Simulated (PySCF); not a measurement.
Gas-phase reaction: ZrCl₃OH + 2 O + H₂ ⇌ ZrCl₂(OH)₂ + HOCl

Computed with PySCF (xtb for GFN2) and rigid-rotor harmonic-oscillator thermochemistry at 1 bar. † marks an energy on the PBE0/def2-TZVP geometry and frequencies; other levels use their own. MP2 and CCSD(T) freeze the core. Open shells (unrestricted): O (multiplicity 3); the rest are closed-shell singlets. GFN2 has no spin-polarisation term. Spin-orbit splitting is ignored; it lowers the true energy and changes the entropy of O. Zr: scalar-relativistic def2 core potential, no spin-orbit coupling. ZrCl₃OH, ZrCl₂(OH)₂: computed as isolated molecules; such fragments, hydroxides, amides, oligomers or adducts are transient or little studied in the gas. MP2 isn't extrapolated to the basis-set limit. CCSD(T) isn't extrapolated to the basis-set limit.

```csv
level,"ΔH°(298 K), kJ"
CCSD(T)/def2-SVP†,-596
CCSD(T)/def2-TZVPP†,-661
GFN2-xTB,(withheld)
MP2/def2-TZVPP†,-720
PBE0/def2-SVP†,(withheld)
PBE0/def2-TZVP,-684
LDA/def2-TZVP†,(withheld)
```

Q: Complete the blanks.

A: 
- GFN2-xTB, ΔH°(298 K), kJ: -1387
- PBE0/def2-SVP†, ΔH°(298 K), kJ: -672
- LDA/def2-TZVP†, ΔH°(298 K), kJ: -953
